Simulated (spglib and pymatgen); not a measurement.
RuC3Br2O3 structure problem

An unreduced description of a crystal follows.

```cif
data_C6Br4O6Ru2
_chemical_formula_sum 'Br4 C6 O6 Ru2'
_space_group_name_H-M_alt 'P 1'
_space_group_IT_number 1
_cell_length_a 7.50392
_cell_length_b 6.60668
_cell_length_c 12.29639
_cell_angle_alpha 56.793
_cell_angle_beta 90.000
_cell_angle_gamma 124.604
loop_
_space_group_symop_operation_xyz
  'x, y, z'
loop_
_atom_site_label
_atom_site_type_symbol
_atom_site_fract_x
_atom_site_fract_y
_atom_site_fract_z
_atom_site_occupancy
Br1 Br 0.54027 0.83920 0.56577 1
Br2 Br 0.74713 0.25292 0.01683 1
Br3 Br 0.90644 0.04606 0.79130 1
Br4 Br 0.38096 0.04606 0.79130 1
C1 C 0.21740 0.56308 0.43905 1
C2 C 0.07000 0.52904 0.14355 1
C3 C 0.10832 0.97530 0.58891 1
C4 C 0.17908 0.11682 0.99369 1
C5 C 0.70038 0.52904 0.14355 1
C6 C 0.58702 0.56308 0.43905 1
O1 O 0.28255 0.32376 0.99684 1
O2 O 0.00485 0.76836 0.58576 1
O3 O 0.51784 0.39542 0.22590 1
O4 O 0.16848 0.69670 0.35670 1
O5 O 0.11892 0.39542 0.22590 1
O6 O 0.76956 0.69670 0.35670 1
Ru1 Ru 0.29159 0.34184 0.58001 1
Ru2 Ru 0.99581 0.75028 0.00259 1
```

Question: What is the symmetry of this crystal? Give space group, standard cell and sites.

Answer: Monoclinic, point group 2/m, Pearson symbol mS36; the primitive cell holds 18 atoms. Sites, in one of the equivalent choices of origin:

Space group C2/m (No. 12); a = 10.876 Å, b = 7.504 Å, c = 9.567 Å, α = γ = 90.00°, β = 106.36°

```csv
atom,site,symmetry,x,y,z
Ru,4i,m,0.0634,0.0000,0.2113
C,8j,1,0.0937,0.1848,0.3523
C,4i,m,0.2378,0.0000,0.2024
Br,4i,m,0.1710,0.0000,0.7745
Br,4g,2,0.0000,0.2373,0.0000
O,4i,m,0.3444,0.0000,0.2055
O,8j,1,0.1093,0.3005,0.4346
```

The structure is the DFT-relaxed one (GGA, GGA+U or r2SCAN) of Materials Project entry mp-649950. Worked out with spglib and pymatgen to 0.01 Å.
